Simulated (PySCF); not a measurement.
Gas-phase reaction: 3 Si + 3 H₂ → c-Si₃H₆

Energies from PySCF, thermal terms from the rigid-rotor harmonic-oscillator model, ideal gas at 1 bar. † marks an energy on the PBE0/def2-TZVP geometry and frequencies; other levels use their own. 6-31G* has spherical d functions here. Open shells (unrestricted): Si (multiplicity 3); the rest are closed-shell singlets. Spin-orbit splitting is ignored; it lowers the true energy and changes the entropy of Si. B3LYP is the form with VWN-RPA correlation. c-Si₃H₆: computed as isolated molecules; such fragments, hydroxides, amides, oligomers or adducts are transient or little studied in the gas.

PBE0/def2-SVP† gives ΔH°(298 K) = -1145 kJ.

**Question.** What do M06-2X/def2-TZVP†, B3LYP/6-31G*, r2SCAN/def2-TZVP† give?

**Answer.** M06-2X/def2-TZVP†: -1102 kJ; B3LYP/6-31G*: -1033 kJ; r2SCAN/def2-TZVP†: -1143 kJ. For scale, ΔH°(298 K) is -1145 kJ at this level, -1117 kJ at ωB97M-V/def2-TZVP†, and runs from -1334 to -771 kJ over the 20 levels computed.
